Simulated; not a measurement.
Potential energy curve for SH (cation, charge +1), lowest singlet found (which spin is the ground state isn't settled by this scan).

Levels: CASSCF(6,5)/cc-pVTZ; RCCSD = CCSD on RHF/cc-pVTZ, frozen core.

The active space was taken from AVAS on the full valence shells. The lowest solution found at each distance is kept, so the active orbitals can change their character along the curve. Natural occupation numbers of the active orbitals and the T1 diagnostic of RCCSD:

```json
[
 {"R / Å": "0.98", "occupations": "2.00 1.99 1.00 1.00 0.01", "T1": "0.010"},
 {"R / Å": "1.06", "occupations": "2.00 1.99 1.00 1.00 0.01", "T1": "0.010"},
 {"R / Å": "1.12", "occupations": "2.00 1.99 1.00 1.00 0.01", "T1": "0.010"},
 {"R / Å": "1.18", "occupations": "2.00 1.99 1.00 1.00 0.01", "T1": "0.011"},
 {"R / Å": "1.23", "occupations": "2.00 1.98 1.00 1.00 0.02", "T1": "0.011"},
 {"R / Å": "1.28", "occupations": "2.00 1.98 1.00 1.00 0.02", "T1": "0.011"},
 {"R / Å": "1.33", "occupations": "2.00 1.98 1.00 1.00 0.02", "T1": "0.011"},
 {"R / Å": "1.37", "occupations": "2.00 1.98 1.00 1.00 0.03", "T1": "0.011"},
 {"R / Å": "1.42", "occupations": "2.00 1.97 1.00 1.00 0.03", "T1": "0.011"},
 {"R / Å": "1.47", "occupations": "2.00 1.97 1.00 1.00 0.03", "T1": "0.011"},
 {"R / Å": "1.55", "occupations": "2.00 1.96 1.00 1.00 0.04", "T1": "0.012"},
 {"R / Å": "1.63", "occupations": "2.00 1.95 1.00 1.00 0.05", "T1": "0.012"},
 {"R / Å": "1.73", "occupations": "2.00 1.93 1.00 1.00 0.07", "T1": "0.013"},
 {"R / Å": "1.82", "occupations": "2.00 1.92 1.00 1.00 0.08", "T1": "0.014"},
 {"R / Å": "1.98", "occupations": "2.00 1.88 1.00 1.00 0.12", "T1": "0.018"},
 {"R / Å": "2.19", "occupations": "2.00 1.82 1.00 1.00 0.18", "T1": "0.026"},
 {"R / Å": "2.40", "occupations": "2.00 1.74 1.00 1.00 0.26", "T1": "0.039"},
 {"R / Å": "2.68", "occupations": "2.00 1.60 1.00 1.00 0.40", "T1": "—"},
 {"R / Å": "2.97", "occupations": "2.00 1.45 1.00 1.00 0.55", "T1": "—"},
 {"R / Å": "3.38", "occupations": "2.00 1.27 1.00 1.00 0.73", "T1": "—"},
 {"R / Å": "3.91", "occupations": "2.00 1.12 1.00 1.00 0.88", "T1": "—"}
]
```

Dashes: no converged value, or the column stops at the first point that the program doubted or that broke a chosen test of continuity, which isn't proof of a fault.

The scan ran from 0.98 to 4.60 Å; beyond the distances shown full CI changes its symmetry label. The T1 diagnostic of CCSD on the restricted reference of RCCSD exceeds 0.045 at 2.68 to 3.91 Å.
